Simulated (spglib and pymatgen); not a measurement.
Space group I4/m (No. 87); a = 9.8410 Å, b = 9.8410 Å, c = 3.4496 Å, α = 90.00°, β = 90.00°, γ = 90.00°

```tsv
atom	site	symmetry	x	y	z
Ta	8h	m..	0.3683	0.3054	0.0000
Ta	2a	4/m..	0.0000	0.0000	0.0000
As	8h	m..	0.2829	0.0523	0.0000
```

Q: Generate every atomic position in the conventional cell.

A: 18 atoms, in fractional coordinates:

```json
[
 {"atom": "Ta", "x": "0.1317", "y": "0.1946", "z": "0.5000"},
 {"atom": "Ta", "x": "0.1946", "y": "0.8683", "z": "0.5000"},
 {"atom": "Ta", "x": "0.3054", "y": "0.6317", "z": "0.0000"},
 {"atom": "Ta", "x": "0.3683", "y": "0.3054", "z": "0.0000"},
 {"atom": "Ta", "x": "0.6317", "y": "0.6946", "z": "0.0000"},
 {"atom": "Ta", "x": "0.6946", "y": "0.3683", "z": "0.0000"},
 {"atom": "Ta", "x": "0.8054", "y": "0.1317", "z": "0.5000"},
 {"atom": "Ta", "x": "0.8683", "y": "0.8054", "z": "0.5000"},
 {"atom": "Ta", "x": "0.0000", "y": "0.0000", "z": "0.0000"},
 {"atom": "Ta", "x": "0.5000", "y": "0.5000", "z": "0.5000"},
 {"atom": "As", "x": "0.0523", "y": "0.7171", "z": "0.0000"},
 {"atom": "As", "x": "0.2171", "y": "0.4477", "z": "0.5000"},
 {"atom": "As", "x": "0.2829", "y": "0.0523", "z": "0.0000"},
 {"atom": "As", "x": "0.4477", "y": "0.7829", "z": "0.5000"},
 {"atom": "As", "x": "0.5523", "y": "0.2171", "z": "0.5000"},
 {"atom": "As", "x": "0.7171", "y": "0.9477", "z": "0.0000"},
 {"atom": "As", "x": "0.7829", "y": "0.5523", "z": "0.5000"},
 {"atom": "As", "x": "0.9477", "y": "0.2829", "z": "0.0000"}
]
```

Structure: Materials Project mp-8312, relaxed with DFT. (spglib and pymatgen; tolerance 0.01 Å.)
